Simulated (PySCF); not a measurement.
Gas-phase reaction: 2 C₃H₈ → C₄H₁₀ (n-butane) + 2 CH₃

Computed with PySCF (xtb for GFN2) and rigid-rotor harmonic-oscillator thermochemistry at 1 bar. The comparison is the NASA 1993 polynomial table, which mixes measured and estimated data. S°(298 K) at PBE0/def2-TZVP differs from the NASA 1993 table for C₄H₁₀ (n-butane) (-9 J/mol/K); whether the harmonic model or the table's entry is off was not settled. † marks an energy on the PBE0/def2-TZVP geometry and frequencies; other levels use their own. CCSD(T) freezes the core. 6-31G* has spherical d functions here. Open shells (unrestricted): CH₃ (multiplicity 2); the rest are closed-shell singlets. GFN2 has no spin-polarisation term. B3LYP is the form with VWN-RPA correlation. CCSD(T) isn't extrapolated to the basis-set limit. The harmonic model lacks anharmonicity and excited electronic states, which grow with temperature; levels with a mode under 35 cm⁻¹ are left out. Internal rotation in C₃H₈, C₄H₁₀ (n-butane) is treated as a harmonic vibration of one conformer, which makes the entropy rough.

```
level              ΔH°(298 K), kJ  minus table  ΔG°(800 K), kJ
-----------------  --------------  -----------  --------------
table                       377.4            -           246.2
B3LYP/6-31G*                373.3         -4.1           243.8
BLYP/def2-TZVP†             349.6        -27.8           221.9
CCSD(T)/def2-SVP†           372.3         -5.1           244.6
GFN2-xTB                    521.1        143.7           392.9
HF/6-31G*                   255.1       -122.3           120.2
PBE/def2-TZVP†              376.2         -1.2           248.5
LDA/def2-TZVP†              455.1         77.7           327.4
```
